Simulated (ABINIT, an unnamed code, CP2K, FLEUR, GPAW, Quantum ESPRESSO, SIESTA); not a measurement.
**One structure in several programs: Al2Cu (P1, 3 atoms in the cell)**

Self-consistent single point.

```xyz
3
Lattice="4.1052 0.0000 0.0000 0.0000 4.1052 0.0000 0.0000 0.0000 2.8913" Properties=species:S:1:pos:R:3 pbc="T T T"
Al     2.1095     0.0041     1.3972
Al    -0.0953     2.1368     1.4538
Cu     0.0384    -0.0883     0.0403
```

All programs got the same cell, k-point mesh and kind of occupations (in the unnamed code's words: kpoints.mp_grid.grid = 7 7 10; scf.occupations.method = gaussian; scf.occupations.width = 0.1 eV); potentials, basis and cutoffs are each program's usual ones.

| code | model | pressure (GPa) | largest force (eV/Å) | k-points | cutoff |
|---|---|---|---|---|---|
| FLEUR | LDA (Vosko-Wilk-Nusair), all-electron FLAPW (FLEUR), scalar-relativistic valence | – | 1.335 | 246 | Kmax 4 1/bohr |
| ABINIT | LDA (PW92), PAW (JTH v2.0 LDA PAW) | -3.82 | 1.247 | 246 | 816 eV |
| CP2K | LDA (Pade form), GPW, DZVP-MOLOPT-SR-GTH basis, GTH-PADE potentials (GTH_POTENTIALS) | -3.31 | 1.239 | 246 | grid 600 Ry |
| unnamed code | LDA (PW92), PAW files made with PBE | -3.58 | 1.249 | 246 | default |
| Quantum ESPRESSO | LDA (PZ), GBRV 1.5 ultrasoft (LDA) pseudopotentials | -3.79 | 1.264 | 246 | 50 Ry |
| SIESTA | LDA PW92, numerical atomic orbitals DZP, PseudoDojo LDA standard norm-conserving potentials (rewritten from UPF to PSML) | -2.95 | 1.334 | 249 | grid 300 Ry |
| GPAW | LDA (Perdew-Wang 92), GPAW PAW datasets LDA (gpaw-data 1.0.1) | -3.36 | 1.268 | 246 | 800 eV |

Size of the force on each atom (eV/Å): Sizes of forces hide their directions.

| code | Al1 | Al2 | Cu3 |
|---|---|---|---|
| FLEUR | 0.559 | 1.335 | 1.103 |
| ABINIT | 0.522 | 1.247 | 1.074 |
| CP2K | 0.498 | 1.239 | 1.089 |
| unnamed code | 0.522 | 1.249 | 1.077 |
| Quantum ESPRESSO | 0.525 | 1.264 | 1.093 |
| SIESTA | 0.574 | 1.334 | 1.128 |
| GPAW | 0.530 | 1.268 | 1.094 |

A dash marks a value that a program does not give, or that is left out as unsure.

The spread over the programs that give each value: pressure within 0.87 GPa; largest force within 0.096 eV/Å.

The starting cell comes from a database of computed structures (which also holds hypothetical and non-ambient phases and stackings), without a prior relaxation at this level. Its atoms were displaced at random from the sites of space group no. 123. On the unnamed code's run: Spin polarisation is off. In the base run, with a pressure of about -4 GPa the cell is away from its equilibrium volume at this level. In the base run, forces exceed 1 eV/Å.

Task: Why do the programs differ, and what cannot be compared?

Result: Differences of this kind can come from the potentials, where these differ, and from what each basis and cutoff leave unconverged. The valence holds different numbers of electrons (FLEUR 17, ABINIT 25, CP2K 17, the unnamed code 25, Quantum ESPRESSO 25, SIESTA 25, GPAW 17). The zero of total energies and Fermi levels follows the potentials and each program's conventions, so they are not compared here. CP2K and SIESTA use small atom-centred bases, whose incompleteness enters pressures, forces and empty levels differently from a plane-wave cutoff. FLEUR treats all electrons, but the usual bases taken here (sphere radii, linearisation, local orbitals, empty states) were not tested for convergence, so the values are no reference for the others. The unnamed code's pressure is given at a fixed set of plane waves, as the other plane-wave codes print theirs; with its correction for the finite basis it is -3.54 GPa. The same LDA comes in different parametrisations, which differ slightly. The programs reduce the same mesh by symmetry to different extents, which changes the work and not the result.

Keys are those of the unnamed code.
